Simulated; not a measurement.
# Stack of 2H-WSSe under 2H-WS2, shifted by a third of the diagonal in a perpendicular field

Aim: how the stack of 2H-WSSe under 2H-WS2, shifted by a third of the diagonal screens a field along its normal, and what the field does to its bands. A positive field points along +c.

Main program and level: unnamed code; plane-wave DFT, PBE-D3(BJ), built-in PAW.

This is a report of a sequence of runs, with most program output left out.

## Step 1: Starting point

The cell holds 6 atoms: 1 Se, 2 W and 3 S. Its edges and angles: a = 3.215 Å, b = 3.215 Å, c = 51.180 Å, α = 90.0°, β = 90.0°, γ = 120.0°. Regions: layer 1: 2H-WSSe, 3 atoms (1 Se, 1 W and 1 S); layer 2: 2H-WS2, 3 atoms (2 S and 1 W). Vacuum lies along c.

## Step 2: Relaxing the slab

The starting cell is a guess, so the in-plane lattice and the atoms are relaxed first, with the slab cut off from its images along the normal.

input.yaml reads:

```yaml
crystal:
  lattice:
    - [3.215, 0.0, 0.0]
    - [-1.6075, 2.7842716732, 0.0]
    - [0.0, 0.0, 51.1804330432]
  atoms:
    - { symbol: Se, position: [0.3333333333, 0.6666666667, 0.4015206355] }
    - { symbol: W, position: [0.0, 0.0, 0.4388536517] }
    - { symbol: S, position: [0.3333333333, 0.6666666667, 0.471954053] }
    - { symbol: S, position: [0.6666666667, 0.3333333333, 0.5305702042] }
    - { symbol: W, position: [0.3333333333, 0.6666666667, 0.5645247843] }
    - { symbol: S, position: [0.6666666667, 0.3333333333, 0.5984793645] }
  periodic: [true, true, false]
kpoints:
  mp_grid: { grid: [12, 12, 1] }
hamiltonian:
  xc: pbe
  dispersion: d3bj
scf:
  occupations: { method: fermi_dirac, width: 0.05 }
  convergence: { dr2_threshold: 1.0e-09 }
relax:
  f_tol: 0.004
  max_steps: 90
  cell: {}
output:
  write_potential: true
  write_density: true
  volumetric_format: npy
```

Started as:

```bash
$ dft run input.yaml --threads 2 --pin off --max-ram 3072MiB --backend cpu --events-out ev --progress --plain --runs-dir out
```

The job ended after 5.6 min (2 threads of Intel Xeon at 2.50GHz (Skylake/Cascade Lake), shared host; peak memory 0.81 GiB).

Relaxation path:

```
step  energy less that of the first step (eV)  largest force component (eV/Å)  volume (Å³)
   1                                   0.0000                          2.8069       458.14
   2                                  -0.9935                          0.9960       452.57
   3                                  -1.0429                          0.1194       449.05
   4                                  -1.0427                          0.0441       450.86
   5                                  -1.0455                          0.0043       450.39
   6                                  -1.0456                          0.0033       450.70
  7*                                  -1.0453                          0.0032       450.70
```

Relaxation steps marked * repeat the geometry before them on a plane-wave basis chosen anew for their cell, so energy and pressure can jump there. Relaxation step 4 was tried and not accepted.

Forces are held to the 6 operations that the run works with; a distortion that breaks them can't arise in this run.

```
cell as run  before  after  change
      a (Å)   3.215  3.189  -0.8 %
      b (Å)   3.215  3.189  -0.8 %
```

The atoms that moved most (Å, along periodic axes as changes of fractional coordinates times the final cell, across vacuum about the mean position):

```
atom     dx     dy      dz  length
  S6  0.000  0.000  -0.392   0.392
 Se1  0.000  0.000   0.387   0.387
  W5  0.000  0.000  -0.220   0.220
  W2  0.000  0.000   0.207   0.207
  S3  0.000  0.000   0.063   0.063
  S4  0.000  0.000  -0.045   0.045
```

The relaxed structure:

```cif
data_structure
_symmetry_space_group_name_H-M 'P 1'
_symmetry_Int_Tables_number 1
_cell_length_a 3.1888
_cell_length_b 3.1888
_cell_length_c 51.1804
_cell_angle_alpha 90.000
_cell_angle_beta 90.000
_cell_angle_gamma 120.000
_cell_volume 450.70
loop_
_atom_site_label
_atom_site_type_symbol
_atom_site_fract_x
_atom_site_fract_y
_atom_site_fract_z
_atom_site_occupancy
Se1 Se 0.33333 0.66667 0.40908 1
W2 W 0.00000 0.00000 0.44289 1
S3 S 0.33333 0.66667 0.47318 1
S4 S 0.66667 0.33333 0.52970 1
W5 W 0.33333 0.66667 0.56023 1
S6 S 0.66667 0.33333 0.59082 1
```

The lattice constant a goes from 3.215 to 3.189 Å.

## Step 3: Single point, field 0, start network

A sawtooth potential applies the field, turning back in the middle of the vacuum. With the dipole correction the typed value is the field outside the slab. The induced dipole is small, so the SCF threshold is tight.

The cell differs from the one that the last finished run ended in (c 51.180 → 27.301 Å).

input.yaml reads:

```yaml
crystal:
  lattice:
    - [3.1887896747, 0.0, 0.0]
    - [-1.5943948373, 2.7615728656, 0.0]
    - [0.0, 0.0, 27.3013030907]
  atoms:
    - { symbol: Se, position: [0.3333333333, 0.6666666667, 0.3296545945] }
    - { symbol: W, position: [0.0, 0.0, 0.3930425085] }
    - { symbol: S, position: [0.3333333333, 0.6666666667, 0.4498253461] }
    - { symbol: S, position: [0.6666666667, 0.3333333333, 0.5557699605] }
    - { symbol: W, position: [0.3333333333, 0.6666666667, 0.6130126768] }
    - { symbol: S, position: [0.6666666667, 0.3333333333, 0.6703454055] }
kpoints:
  mp_grid: { grid: [18, 18, 1] }
  band_path:
    path: [[0, 0, 0], [0.5, 0, 0], [0.33333333, 0.33333333, 0], [0, 0, 0]]
    npoints: 16
hamiltonian:
  xc: pbe
  dispersion: d3bj
scf:
  occupations: { method: fermi_dirac, width: 0.02585 }
  convergence: { dr2_threshold: 1.0e-10 }
efield:
  axis: 3
  dipole_correction: true
  ramp_position: 0.97
  ramp_width: 0.06
  amplitude: 0
output:
  dos: { projected: true, e_range: [-6, 5] }
  write_potential: true
  write_density: true
  volumetric_format: npy
  elf: true
```

Run time: 69 s. Hardware: 2 threads; peak memory 0.71 GiB; 2.2 min of CPU time.

This step gave:

```yaml
gap_on_the_k_mesh: 1.173 eV
dipole_along_the_normal: -0.03237 e·Å
gap_along_the_path: 1.173 eV
smallest_direct_gap_along_the_path: 1.699 eV
step_between_the_vacuum_levels: 0.6652 eV
ionisation_energy_upper_face: 5.148 eV
electron_affinity_upper_face: 3.975 eV
ionisation_energy_lower_face: 4.483 eV
gap_the_smaller_of_path_and_mesh: 1.173 eV
```

Running mean over a fixed 2.7 Å (it still follows the layers) of the planar mean; the ramp of the sawtooth is left out. Table of electron's electrostatic potential energy less the Fermi level by z:

```
z (Å)  electron's electrostatic potential energy less the Fermi level (eV)
  3.5                                                                 3.92
  4.0                                                                 3.92
  4.5                                                                 3.92
  5.0                                                                 3.92
  5.5                                                                 3.91
  6.0                                                                 3.87
  6.5                                                                 3.69
  7.0                                                                 2.89
  7.5                                                                 1.17
  8.0                                                               -0.754
  8.5                                                                -2.72
  9.0                                                                -5.27
  9.5                                                                -8.78
 10.0                                                                -10.8
 10.5                                                                -11.2
 11.0                                                                -11.6
 11.5                                                                -11.4
 12.0                                                                -8.55
 12.5                                                                -4.75
 13.0                                                                -2.40
 13.5                                                                -1.42
 14.0                                                                -1.48
 14.5                                                                -2.57
 15.0                                                                -5.08
 15.5                                                                -8.94
 16.0                                                                -11.6
 16.5                                                                -11.9
 17.0                                                                -11.9
 17.5                                                                -11.6
 18.0                                                                -8.68
 18.5                                                                -4.79
 19.0                                                                -2.06
 19.5                                                                0.364
 20.0                                                                 2.77
 20.5                                                                 4.17
 21.0                                                                 4.50
 21.5                                                                 4.57
 22.0                                                                 4.58
 22.5                                                                 4.59
 23.0                                                                 4.59
 23.5                                                                 4.59
 24.0                                                                 4.59
```

The density of states has structure finer than the step of the table below, so its rows give means over 0.2 eV, whole bins alone (the curve runs from -6 to 1.72 eV). Peaks (eV: height): -5.61: 13.3, -5.53: 9.21, -5.31: 14.6, -4.62: 9.47, -4.48: 10.9, -4.37: 10.5, 1.55: 12.7.

Density of states against energy, zero at the Fermi level of the run, which the smearing sets inside the gap; means over each step:

```
energy (eV)  density of states (states/eV a cell)
       -5.8                                  2.68
       -5.6                                  7.31
       -5.4                                  6.13
       -5.2                                  4.94
       -5.0                                  2.09
       -4.8                                  3.91
       -4.6                                  6.78
       -4.4                                  7.13
       -4.2                                  4.54
       -4.0                                  3.43
       -3.8                                  3.51
       -3.6                                  3.49
       -3.4                                  7.22
       -3.2                                  6.08
       -3.0                                  5.86
       -2.8                                  4.78
       -2.6                                  5.22
       -2.4                                  3.33
       -2.2                                  2.67
       -2.0                                  4.66
       -1.8                                  5.54
       -1.6                                  4.14
       -1.4                                  2.38
       -1.2                                  1.07
       -1.0                                 0.320
       -0.8                                 0.281
       -0.6                                 0.156
       -0.4                                     0
       -0.2                                     0
        0.0                                     0
        0.2                                     0
        0.4                                     0
        0.6                                 0.580
        0.8                                  2.51
        1.0                                  3.61
        1.2                                  4.98
        1.4                                  5.73
        1.6                                  9.85
```

Projected DOS per atom over height of the atomic layer and energy from the Fermi level. Layers: Se W S S W S from below.

Ten even steps from '_' (0.00 states/eV) to '@' (3.02 states/eV), each cell a mean:
```
::##..::@@::
..==__..++..
..--____::__
____________
____________
____________
____________
____________
__..____..__
..++..__--__
..--....**..
::::........
--::..--__--
==::----..--
--::--==--==
..::::..::..
..::::..::..
----==------
::..::::::::
::::::......
----========
............
```
Columns: height of the atomic layer (Å) from 9 to 18.3 (not evenly spaced); rows upwards: energy from the Fermi level (eV) from -5.96 to 1.69.

The electronic bands at the labelled points (eV, zero at the Fermi level of the run, which the smearing sets inside the gap):

```
  point  band 28  band 29  band 30  band 31  band 32  band 33  band 34  band 35
      Γ    -2.19    -2.19    -1.47    -0.56     1.71     1.71     1.84     1.84
halfway    -2.66    -2.52    -2.02    -1.89     0.87     1.32     1.36     1.55
      M    -2.46    -2.11    -2.00    -1.94     1.67     1.82     2.01     2.11
halfway    -3.36    -3.23    -1.60    -1.40     1.35     1.46     2.30     2.33
      K    -3.53    -3.48    -1.16    -1.06     0.64     0.88     1.88     2.15
halfway    -2.59    -2.44    -2.01    -1.78     0.61     0.98     1.60     1.64
      Γ    -2.19    -2.19    -1.47    -0.56     1.71     1.71     1.84     1.84
```

ELF in the ca plane at fractional y = 0.667, with atoms of Se and S and W within 0.2 Å of it. It is the smooth field of the valence electrons, not physical close to the nuclei.

Ten even steps from '0' (0.00) to '9' (0.93), each cell a mean:
```
00000000000000000123332233123321015788753235
00000000000000000112331233112210015787753335
00000000000000024677764222357775103567632223
00000000000001368888777422588899500234336763
00000000000002579984256423673289820012266366
00000000000002579984256423662179820012265256
00000000000001368987677422587799600133236763
00000000000000125677775222368876202567532323
```
Columns run along c (16.0 Å, from fractional 0.07 to 0.65 of the cell), rows up along a (3.2 Å). Atoms in or near the plane, at fractional coordinates: Se at (0.33, 0.33), S at (0.45, 0.33), W at (0.61, 0.33).

Electrostatic potential energy in the ca plane at fractional y = 0.667, with atoms of Se and S and W within 0.2 Å of it. With pseudopotentials it is smooth inside the atoms' cores, unlike the true potential.

Ten even steps from '0' (-42 eV) to '9' (8 eV), each cell a mean:
```
99999999999999999876557899999998778888887789
99999999999999999876557899999998778888887789
99999999999999877887678888999999888766788889
99999999999997555588887423699999987300268999
99999999999985676578986121389999985000048999
99999999999985677568985122289999985000048999
99999999999997555578887422589999986200168999
99999999999998766887778877899999888755688899
```
Columns run along c (16.0 Å, from fractional 0.13 to 0.71 of the cell; values clipped at the 3rd and 97th percentile), rows up along a (3.2 Å). Atoms in or near the plane, at fractional coordinates: Se at (0.33, 0.33), S at (0.45, 0.33), W at (0.61, 0.33).

Valence density in the ca plane at fractional y = 0.667, with atoms of Se and S and W within 0.2 Å of it. It is the smooth field of the valence electrons, not physical close to the nuclei.

Values in e/Å³, 5 rows by 16 columns, each cell a mean:
```
 0  0  0  0  0  0  0  0  1  1  0  0  0  1  0  0
 0  0  0  0  0  0  0  1  0  0  0  0  0  0  1  1
 0  0  0  0  0  0  1  8  0  0  1  1  0  0  2  3
 0  0  0  0  0  0  2 15  1  1  1  1  0  0  3  4
 0  0  0  0  0  0  0  1  0  0  1  0  0  0  1  1
```
Columns run along c (16.0 Å, from fractional 0.07 to 0.65 of the cell), rows up along a (3.2 Å). Atoms in or near the plane, at fractional coordinates: Se at (0.33, 0.33), S at (0.45, 0.33), W at (0.61, 0.33).

The gap is 1.17 eV, with the valence edge 5.15 eV and the conduction edge 3.97 eV under the upper vacuum level. Spin-orbit coupling, left out in this run, matters for the bands of elements this heavy.

## Step 4: Single point, field 0.1 V/Å

Changes to input.yaml since step 3:

```diff
@@ -26,7 +26,6 @@
   dipole_correction: true
-  ramp_position: 0.97
-  ramp_width: 0.06
-  amplitude: 0
+  ramp_position: 0.9542
+  ramp_width: 0.0861
+  amplitude: 0.1
 output:
-  dos: { projected: true, e_range: [-6, 5] }
   write_potential: true
@@ -34,2 +33 @@
   volumetric_format: npy
-  elf: true
```

It took 74 s on 2 threads; peak memory 0.7 GiB.

The dipole is 0.0188 e·Å, 0.0512 e·Å from its value without field, and the gap 1.139 eV.

## Step 5: Atoms held, field -0.1 V/Å

Changes to input.yaml since step 4:

```diff
@@ -28,3 +28,3 @@
   ramp_width: 0.0861
-  amplitude: 0.1
+  amplitude: -0.1
 output:
```

Run time: 74 s. Hardware: 2 threads; peak memory 0.69 GiB; 2.4 min of CPU time.

The dipole is -0.0836 e·Å, -0.0512 e·Å from its value without field, and the gap 1.157 eV.

## Step 6: Response, atoms held

This step: plane-wave DFT, PBE-D3(BJ), built-in PAW; response to a field along the normal, atoms held.

The dipoles give the slope, and the difference of two potentials shows where the field is screened.

This step gave:

```
equivalent conductor thickness p/(ε₀AE) : 10.52 Å
distance between the outer atoms        : 9.301 Å
```

Dipole of the cell against applied field:

```
applied field (V/Å)  dipole of the cell (e·Å)
            -0.1000                   -0.0836
             0.0000                   -0.0324
             0.1000                    0.0188
```

Local field over the applied field, running mean. From the potentials at -0.1 and 0.1 V/Å; running mean over 2.8 Å. Local field over applied field against z:

```
z (Å)  local field over applied field
    5                           0.994
    6                           0.953
    7                           0.764
    8                           0.447
    9                           0.158
   10                          0.0477
   11                          0.0440
   12                           0.112
   13                           0.235
   14                           0.261
   15                           0.170
   16                          0.0653
   17                          0.0474
   18                           0.137
   19                           0.397
   20                           0.718
   21                           0.938
   22                           0.992
   23                           0.999
```

The induced electron density oscillates, so the rows of the table below give means over windows of 2.99 Å about each position, cut where the curve ends. Its maxima inside the range that stand out by 2 % of the span (Å: e/Å³ per V/Å): 8.0: 0.00362, 10.8: 4.0e-4, 14.4: 0.00217, 17.3: 5.6e-4, 18.5: -9.1e-4. Its minima: 10.1: -7.9e-4, 13.1: -0.00216, 16.1: -3.9e-4, 18.2: -0.00108, 19.2: -0.00360.

Electrons, planar mean, per unit field. Induced electron density against z; means over each step:

```
z (Å)  induced electron density (e/Å³ per V/Å)
 5.62                                   2.8e-4
 8.61                                  0.00150
11.60                                  -4.5e-4
14.59                                   4.7e-4
17.58                                  -5.8e-4
20.57                                 -0.00120
```

The smaller of the gaps on the path and on the k-mesh, counted as 0 under 0.03 eV. Gap against applied field:

```
applied field (V/Å)  gap (eV)
            -0.1000      1.16
             0.0000      1.17
             0.1000      1.14
```

By hand: between -0.1 and 0.1 V/Å the dipole changes by 0.1024 e·Å, a slope of 0.5121 e·Å²/V. A perfect conductor of thickness t has p = ε₀AEt, so t = 180.95 × 0.5121 / 8.806 = 10.52 Å (e/ε₀ = 180.95 V·Å, A in Å²).

The induced dipole is that of a conductor 10.52 Å thick.

## Step 7: What came out

| Quantity | Value |
| --- | --- |
| gap without field | 1.17 eV |
| ionisation energy, upper face | 5.15 eV |
| electron affinity, upper face | 3.97 eV |
| step between the vacuum levels | 0.665 eV |
| equivalent conductor thickness, atoms held | 10.5 Å |

What this shows: The induced dipole equals that of a perfect conductor 10.52 Å thick, while the outer atoms lie 9.30 Å apart; an out-of-plane ε follows only once a thickness t is chosen, by 1 − 1/ε = 10.52 Å / t. The two faces differ: the vacuum level above lies 0.67 eV higher than the one below. The gap goes from 1.17 eV to 1.16 eV at -0.1 V/Å. Semilocal functionals give gaps that are too small, and excitons are not included. Spin-orbit coupling is left out, which matters for the bands of elements this heavy.

[Logs are printed without paths, hosts, clocks, repeated set-up lines and the standing remarks that a program may print on its own settings, such as how far it seeks lower states.]

[Hosts, paths, dates, database ids (printed as entryN), source tags and the programs' standing remarks are cut or masked in the printed files.]

[Maps of the electrostatic potential energy from the program leave out the sawtooth potential of an applied field or a dipole correction, so their vacuum need not be flat; planar profiles and work functions include it.]

[The density of states shown here was stored with 400 of the rows of the run's finer table, so its peaks can read low, often by over a quarter, or be missed, and its means over a window can be off by a tenth or more.]
